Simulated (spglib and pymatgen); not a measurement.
This cell was written in a non-standard basis with a shifted origin.

```
Ta5AuS
1.0
   12.55752     0.00000     0.00000
    6.27876     6.27876     0.00000
   12.55752     6.27876     6.27876
Au S Ta
4 4 20
Direct
  0.74826   0.20487   0.23087
  0.74826   0.60887   0.82687
  0.74826   0.80087   0.23087
  0.15226   0.20487   0.82687
  0.48015   0.72843   0.76709
  0.48015   0.20487   0.76709
  0.48015   0.68131   0.29065
  0.95659   0.20487   0.29065
  0.18098   0.20487   0.36543
  0.96645   0.73611   0.26325
  0.82223   0.20487   0.52887
  0.49769   0.20487   0.26325
  0.54631   0.81077   0.02887
  0.37629   0.20487   0.52887
  0.54631   0.20487   0.02887
  0.82223   0.65081   0.08293
  0.15221   0.59897   0.02887
  0.37629   0.75893   0.97481
  0.18098   0.53175   0.36543
  0.54631   0.59897   0.63477
  0.15221   0.81077   0.42297
  0.15221   0.20487   0.02887
  0.85410   0.20487   0.69231
  0.18098   0.87799   0.69231
  0.82223   0.75893   0.52887
  0.96645   0.67363   0.79449
  0.37629   0.65081   0.52887
  0.96645   0.20487   0.79449
```

Q: What is the symmetry of this crystal? Give space group, standard cell and sites.

A: Cubic, point group -43m, Pearson symbol cF112; the primitive cell holds 28 atoms. Sites, in one of the equivalent choices of origin:

Space group F-43m (No. 216); a = b = c = 12.558 Å, α = β = γ = 90.00°

```tsv
atom	site	symmetry	x	y	z
Ta	24f	2.mm	0.0000	0.0000	0.3030
Ta	24g	2.mm	0.2500	0.2500	0.5270
Ta	16e	.3m	0.3317	0.3317	0.3317
Ta	16e	.3m	0.1172	0.1172	0.1172
S	16e	.3m	0.6309	0.6309	0.6309
Au	16e	.3m	0.8990	0.8990	0.8990
```

Coordinates from mp-669370 of the Materials Project (computed, not measured). Worked out with spglib and pymatgen to 0.01 Å.
